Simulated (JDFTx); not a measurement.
An input for a modified build of JDFTx (Co(100), linear PCM (GLSSA13), water, 1 M NaF; bohr, hartree) and the course of its log:

```
lattice \
  4.6946188891 0.0000000000 0.0000000000 \
  0.0000000000 4.6946188891 0.0000000000 \
  0.0000000000 0.0000000000 43.4637008664
coords-type Lattice
ion Co 0.0000000000 0.0000000000 -0.1527526090 0
ion Co 0.5000000000 0.5000000000 -0.0763763040 0
ion Co 0.0000000000 0.0000000000 0.0000000000 0
ion Co 0.5000000000 0.5000000000 0.0763763040 0
ion Co 0.0000000000 0.0000000000 0.1527526090 0
ion-species pseudo/co_pbe_v1.2.upf
elec-cutoff 20 100
elec-ex-corr gga-PBE
coulomb-interaction Slab 001
coulomb-truncation-embed 0 0 0
kpoint-folding 10 10 1
elec-smearing Fermi 0.004
elec-n-bands 58
spintype z-spin
elec-initial-magnetization 8.5 no
initial-magnetic-moments Co 1.7 1.7 1.7 1.7 1.7
electronic-scf nIterations 100 energyDiffThreshold 1e-10 mixFraction 0.3
fluid LinearPCM
pcm-variant GLSSA13
fluid-solvent H2O
fluid-cation Na+ 1
fluid-anion F- 1
fluid-minimize nIterations 400 knormThreshold 1e-11
wavefunction read vac.wfns
elec-initial-eigenvals vac.eigenvals
dump-name f0.$VAR
dump End State Ecomponents EigStats BandEigs Forces ElecDensity IonicPositions Fillings Kpoints Dtot FluidDebug BoundCharge FluidDensity
```

```
[one cycle in 5 is shown, and the last three; fluid-solver lines are left out]
	FillingsUpdate:  mu: -0.160672237  nElectrons: 85.000000  magneticMoment: [ Abs: 9.57869  Tot: +8.80484 ]
SCF: Cycle:  0   F: -743.431766093094097   dF: +1.589e-06   |Residual|: 1.775e-03   |deigs|: 3.964e-05
	FillingsUpdate:  mu: -0.160310701  nElectrons: 85.000000  magneticMoment: [ Abs: 9.57994  Tot: +8.80486 ]
SCF: Cycle:  5   F: -743.431778526341532   dF: +2.134e-07   |Residual|: 4.219e-04   |deigs|: 3.928e-05
	FillingsUpdate:  mu: -0.160178412  nElectrons: 85.000000  magneticMoment: [ Abs: 9.58008  Tot: +8.80495 ]
SCF: Cycle: 10   F: -743.431778769300308   dF: +8.275e-08   |Residual|: 1.881e-04   |deigs|: 5.754e-05
	FillingsUpdate:  mu: -0.160119386  nElectrons: 85.000000  magneticMoment: [ Abs: 9.58005  Tot: +8.80502 ]
SCF: Cycle: 15   F: -743.431778306315437   dF: +1.950e-07   |Residual|: 3.271e-04   |deigs|: 2.636e-05
	FillingsUpdate:  mu: -0.160141547  nElectrons: 85.000000  magneticMoment: [ Abs: 9.58008  Tot: +8.80506 ]
SCF: Cycle: 20   F: -743.431778833849307   dF: -3.102e-08   |Residual|: 6.421e-05   |deigs|: 2.077e-05
	FillingsUpdate:  mu: -0.160156576  nElectrons: 85.000000  magneticMoment: [ Abs: 9.58006  Tot: +8.80511 ]
SCF: Cycle: 25   F: -743.431778860564009   dF: -1.996e-07   |Residual|: 1.441e-05   |deigs|: 2.505e-05
	FillingsUpdate:  mu: -0.160142215  nElectrons: 85.000000  magneticMoment: [ Abs: 9.58005  Tot: +8.80513 ]
SCF: Cycle: 30   F: -743.431778809498496   dF: +4.833e-08   |Residual|: 9.197e-05   |deigs|: 1.205e-05
	FillingsUpdate:  mu: -0.160148922  nElectrons: 85.000000  magneticMoment: [ Abs: 9.58004  Tot: +8.80514 ]
SCF: Cycle: 35   F: -743.431778825247761   dF: +3.203e-08   |Residual|: 1.025e-04   |deigs|: 4.922e-06
	FillingsUpdate:  mu: -0.160160725  nElectrons: 85.000000  magneticMoment: [ Abs: 9.58004  Tot: +8.80513 ]
SCF: Cycle: 40   F: -743.431778851573199   dF: -3.608e-07   |Residual|: 5.106e-05   |deigs|: 2.186e-05
	FillingsUpdate:  mu: -0.160164883  nElectrons: 85.000000  magneticMoment: [ Abs: 9.58004  Tot: +8.80513 ]
SCF: Cycle: 45   F: -743.431778853904689   dF: -2.746e-08   |Residual|: 4.552e-05   |deigs|: 1.450e-05
	FillingsUpdate:  mu: -0.160157181  nElectrons: 85.000000  magneticMoment: [ Abs: 9.58004  Tot: +8.80513 ]
SCF: Cycle: 50   F: -743.431778855143762   dF: -5.600e-08   |Residual|: 4.269e-05   |deigs|: 8.146e-06
	FillingsUpdate:  mu: -0.160185257  nElectrons: 85.000000  magneticMoment: [ Abs: 9.58004  Tot: +8.80513 ]
SCF: Cycle: 55   F: -743.431778718810619   dF: +1.207e-07   |Residual|: 1.680e-04   |deigs|: 4.407e-05
	FillingsUpdate:  mu: -0.160171649  nElectrons: 85.000000  magneticMoment: [ Abs: 9.58004  Tot: +8.80513 ]
SCF: Cycle: 60   F: -743.431778797252605   dF: +4.941e-09   |Residual|: 1.224e-04   |deigs|: 2.908e-05
	FillingsUpdate:  mu: -0.160165818  nElectrons: 85.000000  magneticMoment: [ Abs: 9.58004  Tot: +8.80513 ]
SCF: Cycle: 65   F: -743.431778805114277   dF: -6.580e-08   |Residual|: 1.054e-04   |deigs|: 1.269e-05
	FillingsUpdate:  mu: -0.160160875  nElectrons: 85.000000  magneticMoment: [ Abs: 9.58004  Tot: +8.80513 ]
SCF: Cycle: 70   F: -743.431778824811659   dF: -5.165e-09   |Residual|: 7.765e-05   |deigs|: 1.927e-05
	FillingsUpdate:  mu: -0.160168726  nElectrons: 85.000000  magneticMoment: [ Abs: 9.58004  Tot: +8.80513 ]
SCF: Cycle: 75   F: -743.431778795510354   dF: +1.413e-08   |Residual|: 1.168e-04   |deigs|: 2.805e-05
	FillingsUpdate:  mu: -0.160163314  nElectrons: 85.000000  magneticMoment: [ Abs: 9.58004  Tot: +8.80513 ]
SCF: Cycle: 80   F: -743.431778818196790   dF: -9.004e-08   |Residual|: 8.991e-05   |deigs|: 1.703e-05
	FillingsUpdate:  mu: -0.160149712  nElectrons: 85.000000  magneticMoment: [ Abs: 9.58004  Tot: +8.80513 ]
SCF: Cycle: 85   F: -743.431778857719223   dF: -1.933e-08   |Residual|: 3.480e-05   |deigs|: 1.354e-05
	FillingsUpdate:  mu: -0.160148648  nElectrons: 85.000000  magneticMoment: [ Abs: 9.58004  Tot: +8.80513 ]
SCF: Cycle: 90   F: -743.431778856626806   dF: -1.427e-08   |Residual|: 3.932e-05   |deigs|: 1.313e-05
	FillingsUpdate:  mu: -0.160145444  nElectrons: 85.000000  magneticMoment: [ Abs: 9.58004  Tot: +8.80513 ]
SCF: Cycle: 95   F: -743.431778808542958   dF: +4.805e-08   |Residual|: 1.079e-04   |deigs|: 9.298e-06
	FillingsUpdate:  mu: -0.160160355  nElectrons: 85.000000  magneticMoment: [ Abs: 9.58004  Tot: +8.80513 ]
SCF: Cycle: 97   F: -743.431778835659202   dF: -3.132e-08   |Residual|: 6.528e-05   |deigs|: 1.313e-05
	FillingsUpdate:  mu: -0.160148046  nElectrons: 85.000000  magneticMoment: [ Abs: 9.58004  Tot: +8.80513 ]
SCF: Cycle: 98   F: -743.431778859903488   dF: -2.424e-08   |Residual|: 2.086e-05   |deigs|: 1.285e-05
	FillingsUpdate:  mu: -0.160150912  nElectrons: 85.000000  magneticMoment: [ Abs: 9.58004  Tot: +8.80513 ]
SCF: Cycle: 99   F: -743.431778856346341   dF: +3.557e-09   |Residual|: 3.206e-05   |deigs|: 6.590e-06
SCF: None of the convergence criteria satisfied after 100 iterations.
IonicMinimize: Iter:   0  F: -743.431778856346341  |grad|_K:  0.000e+00
IonicMinimize: Converged (|grad|_K<1.000000e-04).
```

This run gave no converged result. The loop ran out of cycles short of its threshold. It has stalled and not diverged: the last ten energies span 6e-08 Ha, so the total is near its end, but levels, forces and charges aren't shown converged.
